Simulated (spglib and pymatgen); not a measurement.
**V4SiSb2 in I4/mcm**

```cif
data_Sb8Si4V16
_chemical_formula_sum 'V16 Si4 Sb8'
_space_group_name_H-M_alt 'I4/mcm'
_space_group_IT_number 140
_space_group_name_Hall '-I 4 2c'
_cell_length_a 9.86705
_cell_length_b 9.86705
_cell_length_c 4.69277
_cell_angle_alpha 90.000
_cell_angle_beta 90.000
_cell_angle_gamma 90.000
loop_
_atom_site_label
_atom_site_type_symbol
_atom_site_symmetry_multiplicity
_atom_site_Wyckoff_symbol
_atom_site_fract_x
_atom_site_fract_y
_atom_site_fract_z
_atom_site_occupancy
V1 V 16 k 0.08478 0.20546 0.00000 1
Si1 Si 4 a 0.00000 0.00000 0.25000 1
Sb1 Sb 8 h 0.35892 0.14108 0.00000 1
```

Decompose the zone-centre vibrations into irreducible representations and say which are IR or Raman active.

Point group 4/mmm, 14 atoms in the primitive cell, 42 modes. Γ = 3A1g + 4A2g + 3B1g + 3B2g + 4Eg + A1u + 3A2u + 2B1u + B2u + 7Eu. Acoustic: A2u + Eu. IR active: 2A2u + 6Eu. Raman active: 3A1g + 3B1g + 3B2g + 4Eg. Silent: 4A2g + A1u + 2B1u + B2u. (Labels as in phonopy's character tables, standard setting.)

Which tensor components does the point group allow?


- Point group = 4/mmm
- Centre of inversion = yes
- Chiral (Sohncke) group = no
- Spontaneous polarisation = forbidden
- Dielectric tensor = 2 independent; non-zero ε11, ε22, ε33
- Piezoelectric tensor = all zero
- Elastic tensor = 6 independent; non-zero C11, C12, C13, C22, C23, C33, C44, C55, C66

(Cartesian frame: a along x, b in the xy plane; Voigt indices.)

Coordinates from mp-9398 of the Materials Project (computed, not measured). (spglib and pymatgen; tolerance 0.01 Å.)
